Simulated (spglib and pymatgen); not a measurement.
**SnClF in Pnma**

```cif
data_Cl4F4Sn4
_chemical_formula_sum 'Sn4 Cl4 F4'
_space_group_name_H-M_alt 'Pnma'
_space_group_IT_number 62
_space_group_name_Hall '-P 2ac 2n'
_cell_length_a 6.14681
_cell_length_b 4.34739
_cell_length_c 10.38196
_cell_angle_alpha 90.000
_cell_angle_beta 90.000
_cell_angle_gamma 90.000
loop_
_atom_site_label
_atom_site_type_symbol
_atom_site_symmetry_multiplicity
_atom_site_Wyckoff_symbol
_atom_site_fract_x
_atom_site_fract_y
_atom_site_fract_z
_atom_site_occupancy
Sn1 Sn 4 c 0.21271 0.25000 0.91539 1
Cl1 Cl 4 c 0.39444 0.25000 0.13314 1
F1 F 4 c 0.39733 0.25000 0.47762 1
```

**Question.** What layers does a cut along (010) meet, and what is the surface unit cell?

**Answer.** Surface mesh 6.147 Å × 10.382 Å, angle 90.0°, area 63.82 Å². The stacking repeats (up to a lateral shift) every 4.347 Å. Layers (atoms within 0.1 Å grouped), per mesh:

```tsv
layer	height (Å)	atoms	gap to next (Å)
1	0.00	Cl2 F2 Sn2	2.17
2	2.17	Cl2 F2 Sn2	2.17
```

Coordinates from mp-27373 of the Materials Project (computed, not measured). Worked out with spglib and pymatgen to 0.01 Å.
